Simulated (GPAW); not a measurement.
**EuAl2: two couplings from three orders, and a test**

Aim: get Heisenberg couplings of EuAl2 from the energies of collinear orders, with pencil and paper, and test them on an order left out of the fit.

Method: PBE with U = 6 eV on Eu f; plane waves with GPAW's PAW setups, scalar-relativistic, in GPAW 26.7.0.

### 1. Set-up

It takes space group Fd-3m (No. 227, cubic). The conventional cell has a = 8.130 Å, b = 8.130 Å, c = 8.130 Å, α = 90.00°, β = 90.00°, γ = 90.00°. Nearest to Eu lie 12 Al at 3.37 Å and 4 Eu at 3.52 Å. Al has 6 Al at 2.87 Å and 6 Eu at 3.37 Å nearest. Farther neighbours are not listed.

As a file:

```cif
data_structure
_symmetry_space_group_name_H-M 'P 1'
_symmetry_Int_Tables_number 1
_cell_length_a 5.7491
_cell_length_b 5.7491
_cell_length_c 5.7491
_cell_angle_alpha 60.000
_cell_angle_beta 60.000
_cell_angle_gamma 60.000
_cell_volume 134.37
loop_
_atom_site_label
_atom_site_type_symbol
_atom_site_fract_x
_atom_site_fract_y
_atom_site_fract_z
_atom_site_occupancy
Eu1 Eu 0.00000 0.00000 0.00000 1
Eu2 Eu 0.25000 0.25000 0.25000 1
Al3 Al 0.62500 0.62500 0.62500 1
Al4 Al 0.12500 0.62500 0.62500 1
Al5 Al 0.62500 0.62500 0.12500 1
Al6 Al 0.62500 0.12500 0.62500 1
```

### 2. The parallel order

All energies count from this run. A Hubbard U of customary size acts on the open shell; it was not fitted to this crystal.

Contents of order1.py:

```python
import json
import numpy as np
from ase import Atoms
from ase.parallel import paropen, parprint
from gpaw import GPAW

atoms = Atoms(['Eu', 'Eu', 'Al', 'Al', 'Al', 'Al'],
    cell=[[0.0, 4.06525, 4.06525],
         [4.06525, 0.0, 4.06525],
         [4.06525, 4.06525, 0.0]],
    scaled_positions=[[0.0, 0.0, 0.0],
         [0.25, 0.25, 0.25],
         [0.625, 0.625, 0.625],
         [0.125, 0.625, 0.625],
         [0.625, 0.625, 0.125],
         [0.625, 0.125, 0.625]],
    pbc=True,
    magmoms=[7.0, 7.0, 0.0, 0.0, 0.0, 0.0])
atoms.calc = GPAW(mode={'name': 'pw', 'ecut': 700},
    xc='PBE',
    kpts={'size': (8, 8, 8), 'gamma': True},
    occupations={'name': 'fermi-dirac', 'width': 0.05},
    convergence={'density': 1e-05, 'energy': 1e-05},
    maxiter=200,
    setups={'Eu': ':f,6.0'},
    symmetry={'tolerance': 1e-4},
    txt='order1.txt')
e = atoms.get_potential_energy(force_consistent=True)
res = {'free_energy': e, 'energy_sigma0': atoms.get_potential_energy(), 'fermi_energy': atoms.calc.get_fermi_level()}
res['moments'] = atoms.get_magnetic_moments().tolist()
res['total'] = atoms.get_magnetic_moment()
parprint('site moments (muB):', np.round(res['moments'], 3))
parprint(f"total moment: {res['total']:.3f} muB")
parprint(f'free energy: {e:.6f} eV')
atoms.calc.write('order1.gpw')
n = atoms.calc.get_pseudo_density()
up, down = (atoms.calc.get_pseudo_density(spin=i) for i in (0, 1))
np.savez('grids.npz', density=n, spin=up - down)
with paropen('results.json', 'w') as f:
    json.dump(res, f)
```

Run with:

```console
$ OMP_NUM_THREADS=1 mpirun -n 4 gpaw python order1.py > order1.log
```

What it wrote:

```text
site moments (muB): [ 6.775  6.775 -0.007 -0.007 -0.007 -0.007]
total moment: 14.320 muB
free energy: -36.606291 eV

--- order1.txt ---
Input parameters:
  mode=PW(ecut=700),
  convergence={'density': 1e-05, 'energy': 1e-05},
  kpts=MonkhorstPack(size=(8, 8, 8), gamma=True),
  maxiter=200,
  occupations=Occupations(name='fermi-dirac', width=0.05),
  setups={'Eu': ':f,6.0'},
  symmetry=Symmetry(tolerance=0.0001),
[...]
|         20 |         5.929 |     1.000 |        11.316 |     0.000 |
[...]
|         30 |         6.121 |     1.000 |        15.436 |     0.000 |
|         31 |         6.123 |     1.000 |        15.436 |     0.000 |
|         32 |         8.465 |     0.000 |        15.436 |     0.000 |
|        ... |               |           |               |           |
|         39 |        12.276 |     0.000 |        16.470 |     0.000 |

No gap
No difference between direct/indirect transitions

[key lines of the parts left out:]
Free energy:     -36.606291
Converged in 13 steps
dipole moment: (-54.324634, -54.324634, -54.324634)  # |e|*Ang
Fermi level: 7.345
```

Run time: 1.7 min. Hardware: 4 MPI ranks of Arm Neoverse V1, shared host; peak memory 1.5 GiB; 6.8 min of CPU time.

Spin moment in the augmentation sphere by atom:

```
atom  spin moment in the augmentation sphere (μB)
 Eu1                                         6.78
 Eu2                                         6.78
 Al3                                        -0.01
 Al4                                        -0.01
 Al5                                        -0.01
 Al6                                        -0.01
```

Numbers from this step:

- magnetization: 14.32 μB
- final state: ferromagnetic

After 13 cycles the largest moment stands at 6.78 μB.

### 3. The orders used for the fit

The other orders were run with the same settings, on meshes that hold the same points. Free energies (smearing 0.05 eV, its entropy term included) are divided by the number of Eu atoms; q is in fractions of the reciprocal vectors of the first run's cell.

```
              order  atoms   mesh  free energy (eV)  eV per Eu  largest moment (μB)
               F ++      6  8×8×8          -36.6063   -18.3031                 6.78
              AF +-      6  8×8×8          -36.6109   -18.3054                 6.77
AF q=(0,0,1/2) +-+-     12  8×8×4          -73.2110   -18.3027                 6.77
```

### 4. Counting neighbours

With E = −Σ J e_i·e_j over ordered pairs of unit vectors, turning a neighbour from parallel to opposed costs 2J a Eu atom. So an order lies 2 Σ n J over the parallel one, n being the opposed neighbours in each shell.

```
shell  distance (Å)  neighbours  opposed in AF +-  opposed in AF q=(0,0,1/2) +-+-  opposed in AF q=(0,0,1/2) +--+
   J1          3.52           4                 4                               1                               3
   J2          5.75          12                 0                               6                               6
   J3          6.74          12                12                               9                               3
```

Only J1 and J2 are kept.

### 5. Solving

```
2 × 4 × J1 = -2.29 meV    (AF +-)
2 × 1 × J1 + 2 × 6 × J2 = +0.40 meV    (AF q=(0,0,1/2) +-+-)
J1 = -0.29 meV
J2 = +0.08 meV
```

### 6. The test

The couplings now give the orders that were left out:

```
2 × 3 × (-0.29) + 2 × 6 × (+0.08) = -0.78 meV    (AF q=(0,0,1/2) +--+)
```

The runs themselves:

```
              order  atoms   mesh  free energy (eV)  eV per Eu  largest moment (μB)  over the parallel order (meV)  foretold (meV)
AF q=(0,0,1/2) +--+     12  8×8×4          -73.1833   -18.2958                 6.76                          +7.32           -0.78
```

### 7. Summary of results

| Item | Value |
| --- | --- |
| J1 (Eu–Eu at 3.52 Å) | -0.29 meV |
| J2 (Eu–Eu at 5.75 Å) | 0.08 meV |
| largest miss on the orders left out | 8.1 meV |

**Reading.** The model misses the order left out by 8.1 meV, 84 % of the span of the orders, so it fails: these couplings alone don't describe the crystal. The first dropped shell that the test feels is J3 at 6.74 Å. The site moments spread by 0.15 % over the orders. In a metal couplings reach far, and the mesh was not tested. The couplings are effective ones: further shells with opposed neighbours are folded into them or show in the miss. No mean-field temperature is given: it needs a model that holds, an unfrustrated order and couplings in all three dimensions. 1 further start of the session is not used here: unfinished, off the typed pattern, on another mesh, or unable to test the next shell. The f shell is half filled, so the spin-only picture is fair.

[Logs and program files are shortened in this print: banners, set-up blocks, solver, clock and traceback lines can be left out without a mark of their own.]

[Logs are printed without paths, hosts, clocks, repeated set-up lines and the standing remarks that a program may print on its own settings, such as how far it seeks lower states.]

[Hosts, paths, dates, database ids (printed as entryN), source tags and the programs' standing remarks are cut or masked in the printed files.]

[Where a cell is said to come from a database of computed structures, the database is the Materials Project.]
